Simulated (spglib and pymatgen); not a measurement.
FeSiNi in Pnma

Space group Pnma (No. 62); a = 5.246 Å, b = 3.672 Å, c = 6.949 Å, α = β = γ = 90.00°

```json
[
 {"atom": "Fe", "site": "4c", "symmetry": ".m.", "x": "0.0387", "y": "0.2500", "z": "0.6975"},
 {"atom": "Si", "site": "4c", "symmetry": ".m.", "x": "0.2275", "y": "0.2500", "z": "0.3812"},
 {"atom": "Ni", "site": "4c", "symmetry": ".m.", "x": "0.1566", "y": "0.2500", "z": "0.0583"}
]
```

Task: List all atoms of the conventional cell.

Result: 12 atoms, in fractional coordinates:

```tsv
atom	x	y	z
Fe	0.0387	0.2500	0.6975
Fe	0.4613	0.7500	0.1975
Fe	0.5387	0.2500	0.8025
Fe	0.9613	0.7500	0.3025
Si	0.2275	0.2500	0.3812
Si	0.2725	0.7500	0.8812
Si	0.7275	0.2500	0.1188
Si	0.7725	0.7500	0.6188
Ni	0.1566	0.2500	0.0583
Ni	0.3434	0.7500	0.5583
Ni	0.6566	0.2500	0.4417
Ni	0.8434	0.7500	0.9417
```

Structure: Materials Project mp-1103705, relaxed with DFT. Analysis: spglib and pymatgen, 0.01 Å.
